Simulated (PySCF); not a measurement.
Gas-phase reaction: InH2Cl = InH + HCl

Method: PySCF energies plus ideal-gas RRHO corrections (1 bar). † marks an energy on the PBE0/def2-TZVP geometry and frequencies; other levels use their own. MP2 and CCSD(T) freeze the core. All species are closed-shell singlets. B3LYP is the form with VWN-RPA correlation. In: scalar-relativistic def2 core potential, no spin-orbit coupling. InH2Cl, InH: computed as isolated molecules; such fragments, hydroxides, amides, oligomers or adducts are transient or little studied in the gas. MP2 isn't extrapolated to the basis-set limit; its ΔH°(298 K) is 131.1 kJ in def2-SVP and 121.4 kJ in def2-TZVPP. CCSD(T) isn't extrapolated to the basis-set limit; its ΔH°(298 K) is 112.5 kJ in def2-SVP and 117.8 kJ in def2-TZVPP. The harmonic model lacks anharmonicity and excited electronic states, which grow with temperature; levels with a mode under 35 cm⁻¹ are left out.

| level | ΔE electronic, kJ | ΔH°(298 K), kJ | ΔS°(298 K), J/K | ΔG°(800 K), kJ |
|---|---|---|---|---|
| B3LYP/def2-TZVP† | 105 | 102 | 118 | 8 |
| CCSD(T)/def2-SVP† | 115 | 113 | 118 | 18 |
| HF/def2-TZVP† | 123 | 121 | 118 | 27 |
| MP2/def2-TZVPP† | 124 | 121 | 118 | 27 |
| PBE/def2-SVP | 117 | 115 | 118 | 22 |
| PBE/def2-TZVP† | 116 | 114 | 118 | 19 |
| PBE0/def2-SVP† | 126 | 123 | 118 | 29 |
| r2SCAN/def2-TZVP† | 139 | 137 | 118 | 42 |
| LDA/def2-TZVP† | 148 | 146 | 118 | 51 |
| ωB97M-V/def2-TZVP† | 133 | 131 | 118 | 37 |
| ωB97X-V/def2-TZVP† | 142 | 139 | 118 | 45 |
ΔH° is lowest at B3LYP/def2-TZVP† and highest at LDA/def2-TZVP†. No reference value is set beside these.
